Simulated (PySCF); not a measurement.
Gas-phase reaction: 3 SnCl2 + 2 SnH4 → 3 SnH2 + 2 SnHCl3

Computed with PySCF and rigid-rotor harmonic-oscillator thermochemistry at 1 bar. † marks an energy on the PBE0/def2-TZVP geometry and frequencies. MP2 freezes the core. All species are closed-shell singlets. Sn: scalar-relativistic def2 core potential, no spin-orbit coupling. SnH2, SnHCl3: computed as isolated molecules; such fragments, hydroxides, amides, oligomers or adducts are transient or little studied in the gas. MP2 isn't extrapolated to the basis-set limit; its ΔH°(298 K) is 318.5 kJ in def2-SVP and 370.6 kJ in def2-TZVPP. The harmonic model lacks anharmonicity and excited electronic states, which grow with temperature; levels with a mode under 35 cm⁻¹ are left out. Soft modes under 120 cm⁻¹ make the harmonic entropy rough for SnCl2, SnHCl3.

ΔH° and ΔS° at 298 K: M06-2X/def2-TZVP† 335 kJ, 5 J/K; MP2/def2-SVP† 319 kJ, 5 J/K; MP2/def2-TZVPP† 371 kJ, 5 J/K; PBE/def2-TZVP† 391 kJ, 5 J/K; PBE0/def2-QZVP† 371 kJ, 5 J/K.

**Question.** With the heat capacities included, give log10 K (1 bar) at 600, 1200, 1800, 2000, 2500 K from M06-2X/def2-TZVP†, MP2/def2-SVP†, MP2/def2-TZVPP†, PBE/def2-TZVP†, PBE0/def2-QZVP†.

**Answer.** 
```
T (K)  M06-2X/def2-TZVP†  MP2/def2-SVP†  MP2/def2-TZVPP†  PBE/def2-TZVP†  PBE0/def2-QZVP†
-----  -----------------  -------------  ---------------  --------------  ---------------
600                -28.7          -27.3            -31.9           -33.6            -31.9
1200               -13.9          -13.2            -15.5           -16.4            -15.5
1800                -8.9           -8.5            -10.0           -10.6            -10.0
2000                -7.9           -7.5             -8.9            -9.4             -8.9
2500                -6.1           -5.8             -6.9            -7.3             -6.9
```
